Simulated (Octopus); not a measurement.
```xyz
3

Ge    -0.7190     0.0000    -0.0005
Br     0.7353     0.0000     1.7991
Br     0.7360     0.0000    -1.7994
```
Charge 0, spin multiplicity 1.
The geometry was relaxed with LDA in Octopus (forces under 0.06 eV/Å on a finer grid). It is a stationary point with the symmetry of its GFN2-xTB start, without a frequency check. Valence-only potentials tend to shorten bonds by a few hundredths of an ångström.

Computed with Octopus (real-space grid): real-time TDDFT, adiabatic LDA, grid spacing 0.22 Å, spheres of 5 Å around the atoms, PseudoDojo for Br / valence-only HGH without core correction for Ge. Spin-orbit coupling is left out.

A kick of 0.01 Å⁻¹ is followed for 10 ħ/eV (6.6 fs) in steps of 0.00318 ħ/eV, so lines are about 0.6 eV wide. Energies above −ε(HOMO) = 6.9 eV lie in LDA's continuum, where valence lines persist and the rest follows the box; the two weren't told apart here.

### Question
Where are the main peaks of the dipole strength function up to 9.9 eV, by polarisation?

### Answer

- along z: 4.1 eV (0.20 eV⁻¹); 6.3 eV (1.4 eV⁻¹); 7.2 eV (0.69 eV⁻¹, above threshold); 8.6 eV (2.8 eV⁻¹, above threshold)
- along x: 5.7 eV (0.46 eV⁻¹); 7.1 eV (0.55 eV⁻¹, above threshold); 8.5 eV (1.9 eV⁻¹, above threshold)
- along y: 6.3 eV (0.069 eV⁻¹); 8.3 eV (0.91 eV⁻¹, above threshold); 9.0 eV (0.69 eV⁻¹, above threshold)
